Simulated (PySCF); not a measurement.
Gas-phase reaction: BHCl2 = BCl2 + H

Method: PySCF energies (xtb for GFN2) plus ideal-gas RRHO corrections (1 bar). † marks an energy on the PBE0/def2-TZVP geometry and frequencies; other levels use their own. MP2 freezes the core. Open shells (unrestricted): BCl2 (multiplicity 2), H (multiplicity 2); the rest are closed-shell singlets. GFN2 has no spin-polarisation term. B3LYP is the form with VWN-RPA correlation. MP2 isn't extrapolated to the basis-set limit; its ΔH°(298 K) is 415.4 kJ in def2-SVP and 426.9 kJ in def2-TZVPP. The harmonic model lacks anharmonicity and excited electronic states, which grow with temperature; levels with a mode under 35 cm⁻¹ are left out.

```json
[
 {"level": "B3LYP/def2-TZVP†", "ΔE electronic, kJ": "452", "ΔH°(298 K), kJ": "430", "ΔS°(298 K), J/K": "117", "ΔG°(800 K), kJ": "333"},
 {"level": "GFN2-xTB", "ΔE electronic, kJ": "526", "ΔH°(298 K), kJ": "507", "ΔS°(298 K), J/K": "116", "ΔG°(800 K), kJ": "410"},
 {"level": "MP2/def2-SVP†", "ΔE electronic, kJ": "437", "ΔH°(298 K), kJ": "415", "ΔS°(298 K), J/K": "117", "ΔG°(800 K), kJ": "318"},
 {"level": "PBE0/def2-QZVP†", "ΔE electronic, kJ": "440", "ΔH°(298 K), kJ": "418", "ΔS°(298 K), J/K": "117", "ΔG°(800 K), kJ": "321"},
 {"level": "PBE0/def2-SVP†", "ΔE electronic, kJ": "442", "ΔH°(298 K), kJ": "421", "ΔS°(298 K), J/K": "117", "ΔG°(800 K), kJ": "323"},
 {"level": "ωB97M-V/def2-TZVP†", "ΔE electronic, kJ": "464", "ΔH°(298 K), kJ": "443", "ΔS°(298 K), J/K": "117", "ΔG°(800 K), kJ": "346"}
]
```
ΔH° is lowest at MP2/def2-SVP† and highest at GFN2-xTB. No reference value is set beside these.
